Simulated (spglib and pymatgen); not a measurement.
The cell below is in an arbitrary setting: basis, origin, orientation and order of atoms are not standard.

```
Sm3Rh
1.0
    7.23043     0.00000     0.00000
   -7.23043     0.00000    -6.42106
   -7.23043     9.83428    -6.42106
Rh Sm
4 12
Direct
  0.55158   0.02293   0.63680
  0.30826   0.02293   0.13680
  0.67792   0.64927   0.63680
  0.43460   0.64927   0.13680
  0.81109   0.44238   0.63680
  0.83836   0.94339   0.95303
  0.14782   0.09635   0.45303
  0.17509   0.22982   0.13680
  0.88765   0.44238   0.13680
  0.49132   0.72881   0.32057
  0.09853   0.22982   0.63680
  0.49486   0.57585   0.82057
  0.14782   0.72881   0.82057
  0.83836   0.57585   0.32057
  0.49132   0.09635   0.95303
  0.49486   0.94339   0.45303
```

Task: Find the space group, the conventional cell and the occupied Wyckoff positions.

Result: Orthorhombic, point group mmm, Pearson symbol oP16; the primitive cell holds 16 atoms. Sites, in one of the equivalent choices of origin:

Space group Pnma (No. 62); a = 7.2304 Å, b = 9.8343 Å, c = 6.4211 Å, α = 90.00°, β = 90.00°, γ = 90.00°

| atom | site | symmetry | x | y | z |
|---|---|---|---|---|---|
| Sm | 8d | 1 | 0.1717 | 0.0662 | 0.1735 |
| Sm | 4c | .m. | 0.0383 | 0.2500 | 0.6437 |
| Rh | 4c | .m. | 0.3783 | 0.2500 | 0.4368 |

Structure: Materials Project mp-1205407, relaxed with DFT. By spglib and pymatgen, symprec 0.01 Å.
